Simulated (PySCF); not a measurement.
Gas-phase reaction: 3 ethylsilane + c-Si3H6 + 3 C4H10 (n-butane) = 6 (CH3)3SiH

Computed with PySCF and rigid-rotor harmonic-oscillator thermochemistry at 1 bar. S°(298 K) at PBE0/def2-TZVP differs from the NASA 1993 table for C4H10 (n-butane) (-9 J/mol/K); whether the harmonic model or the table's entry is off was not settled. † marks an energy on the PBE0/def2-TZVP geometry and frequencies; other levels use their own. MP2 freezes the core. 6-31G* has spherical d functions here. All species are closed-shell singlets. B3LYP is the form with VWN-RPA correlation. c-Si3H6: computed as isolated molecules; such fragments, hydroxides, amides, oligomers or adducts are transient or little studied in the gas. MP2 isn't extrapolated to the basis-set limit; its ΔH°(298 K) is -547.9 kJ in def2-SVP and -699.6 kJ in def2-TZVPP. The harmonic model lacks anharmonicity and excited electronic states, which grow with temperature; levels with a mode under 35 cm⁻¹ are left out. Internal rotation in ethylsilane, C4H10 (n-butane), (CH3)3SiH is treated as a harmonic vibration of one conformer, which makes the entropy rough.

| level | ΔE electronic, kJ | ΔH°(298 K), kJ | ΔS°(298 K), J/K | ΔG°(2500 K), kJ |
|---|---|---|---|---|
| B3LYP/6-31G* | -548 | -540 | -106 | -407 |
| B3LYP/def2-TZVP† | -645 | -642 | -115 | -497 |
| HF/def2-TZVP† | -629 | -626 | -115 | -481 |
| M06-2X/def2-TZVP† | -689 | -685 | -115 | -540 |
| MP2/def2-SVP† | -552 | -548 | -115 | -403 |
| MP2/def2-TZVPP† | -703 | -700 | -115 | -555 |
| PBE/def2-SVP | -533 | -526 | -109 | -394 |
| PBE/def2-TZVP† | -622 | -618 | -115 | -474 |
| PBE0/def2-SVP† | -555 | -551 | -115 | -407 |
| ωB97M-V/def2-TZVP† | -702 | -698 | -115 | -554 |
| ωB97X-V/def2-TZVP† | -657 | -653 | -115 | -509 |
ΔH° is lowest at MP2/def2-TZVPP† and highest at PBE/def2-SVP. No reference value is set beside these.
